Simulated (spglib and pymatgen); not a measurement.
LiRh3: one structure

This cell was written in a non-standard basis with a shifted origin.

```xyz
8
Lattice="-1.3303 4.2947 -2.3217 -1.3303 -4.2947 6.9652 0.0000 8.5894 0.0000" Properties=species:S:1:pos:R:3 pbc="T T T"
Li    -0.7692    10.0538    -0.3329
Li    -2.0995     5.7591     1.9888
Rh    -2.0995     7.8595     3.4663
Rh    -0.7692     7.9534     1.1446
Rh    -2.0995    10.0538     2.0384
Rh    -2.0995     3.6587     3.4663
Rh    -0.7692     5.7591    -0.2833
Rh    -0.7692     3.5648     1.1446
```

### Question
Reduce this cell to its standard setting and name the space group.

### Answer
Orthorhombic, point group mm2, Pearson symbol oI8; the primitive cell holds 4 atoms. Sites, in one of the equivalent choices of origin:

Space group Imm2 (No. 44); a = 2.6606 Å, b = 8.5894 Å, c = 4.6435 Å, α = β = γ = 90.00°

```tsv
atom	site	symmetry	x	y	z
Li	2a	mm2	0.0000	0.0000	0.9875
Rh	4d	m..	0.0000	0.2445	0.3057
Rh	2b	mm2	0.5000	0.0000	0.4982
```

The structure is the DFT-relaxed one (GGA, GGA+U or r2SCAN) of Materials Project entry mp-1001787. Analysis: spglib and pymatgen, 0.01 Å.
